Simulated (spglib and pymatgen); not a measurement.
Space group P2₁/c (No. 14); a = 7.815 Å, b = 13.152 Å, c = 6.773 Å, α = 90.00°, β = 106.10°, γ = 90.00°

```
atom  site  symmetry       x       y       z
----  ----  --------  ------  ------  ------
Cs      4e         1  0.2528  0.0806  0.2852
Ga      4e         1  0.1830  0.7279  0.1445
Se      4e         1  0.7067  0.0780  0.1525
Se      4e         1  0.0053  0.8266  0.3143
Se      4e         1  0.5535  0.3246  0.3616
```

Task: List the spots of the zero-order Laue zone for the beam along [101].

Result: one of each Friedel pair, out to 0.38 1/Å (kinematic intensities, thin crystal, no double diffraction; above 0.5 % of the strongest):

| hkl | g (1/Å) | d (Å) | I (%) |
|---|---|---|---|
| 020 | 0.152 | 6.576 | 7.5 |
| 1 1 -1 | 0.189 | 5.286 | 1.1 |
| 1 -1 -1 | 0.189 | 5.286 | 1.1 |
| 1 2 -1 | 0.230 | 4.339 | 5.3 |
| 1 -2 -1 | 0.230 | 4.339 | 5.3 |
| 1 3 -1 | 0.286 | 3.491 | 19 |
| 1 -3 -1 | 0.286 | 3.491 | 19 |
| 040 | 0.304 | 3.288 | 16 |
| 2 0 -2 | 0.346 | 2.887 | 33 |
| 1 4 -1 | 0.350 | 2.857 | 6.6 |
| 1 -4 -1 | 0.350 | 2.857 | 6.6 |
| 2 1 -2 | 0.355 | 2.820 | 2.3 |
| 2 -1 -2 | 0.355 | 2.820 | 2.3 |
| 2 2 -2 | 0.378 | 2.643 | 22 |
| 2 -2 -2 | 0.378 | 2.643 | 22 |

Coordinates from mp-510283 of the Materials Project (computed, not measured). By spglib and pymatgen, symprec 0.01 Å.
